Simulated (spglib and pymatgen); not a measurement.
## Tl$_{2}$Te$_{2}$O$_{5}$ structure problem

An unreduced description of a crystal follows.

```
Tl2Te2O5
1.0
   -3.56550    12.06456     7.75246
   -7.24779    12.06456     0.00000
    3.68229   -12.06456     7.75246
O Te Tl
20 8 8
Cartesian
 -3.30961   2.27731   5.37183
 -6.58915  14.59764  10.14657
  2.15543  -7.41054   9.24806
 -3.69143   8.56536  12.46301
 -0.54469   1.59687   2.13363
 -5.89140  11.99652  11.17610
 -1.62271  -1.37826   5.60906
 -6.87895  10.97103   3.61745
 -3.51841   4.93875   3.48721
 -4.80640   4.39826   6.27034
 -8.66170  20.08942   7.49368
 -4.38917   5.96424  11.43348
 -5.30116  14.05714   7.36344
 -2.32744   5.33447   6.00986
 -2.60642   0.96710   7.55725
 -2.60488   7.62915   4.97103
 -4.38763  11.36675   8.84726
 -1.90868  -1.63402   8.58678
 -4.10865   6.99938   7.29987
 -3.40546   8.30959   9.48529
 -4.83238  10.07101  11.62497
 -4.48023   6.83892  13.15220
 -3.04963   8.92488   7.74874
 -5.80034  12.87120   9.45738
 -1.88269   4.03873   3.23216
 -3.66544   2.89260   7.10839
 -4.01759   6.12469   5.58115
 -2.69748   0.09241   9.27597
 -6.96938  15.98747   7.68129
 -0.83022   1.14444   5.36098
 -1.50434   3.00842  11.55752
 -0.41981  -0.24539  13.37237
  0.25431  -2.10937   7.17583
  1.36294  -4.88784   9.49614
 -5.21073   9.04070   3.29960
 -2.61297   5.78689   9.23721
```

Task: Find the space group, the conventional cell and the occupied Wyckoff positions.

Result: Monoclinic, point group 2/m, Pearson symbol mP36; the primitive cell holds 36 atoms. Sites, in one of the equivalent choices of origin:

Space group P2₁/c (No. 14); a = 7.248 Å, b = 12.065 Å, c = 8.533 Å, α = 90.00°, β = 114.70°, γ = 90.00°

| atom | site | symmetry | x | y | z |
|---|---|---|---|---|---|
| Tl | 4e | 1 | 0.7825 | 0.4424 | 0.0167 |
| Tl | 4e | 1 | 0.4823 | 0.2879 | 0.2174 |
| Te | 4e | 1 | 0.0628 | 0.2025 | 0.2913 |
| Te | 4e | 1 | 0.2083 | 0.4704 | 0.4883 |
| O | 4e | 1 | 0.1239 | 0.3485 | 0.0153 |
| O | 4e | 1 | 0.2723 | 0.1279 | 0.2584 |
| O | 4e | 1 | 0.0521 | 0.9049 | 0.0670 |
| O | 4e | 1 | 0.2734 | 0.3273 | 0.3994 |
| O | 4e | 1 | 0.1118 | 0.5429 | 0.2666 |

Coordinates from mp-29690 of the Materials Project (computed, not measured). (spglib and pymatgen; tolerance 0.01 Å.)
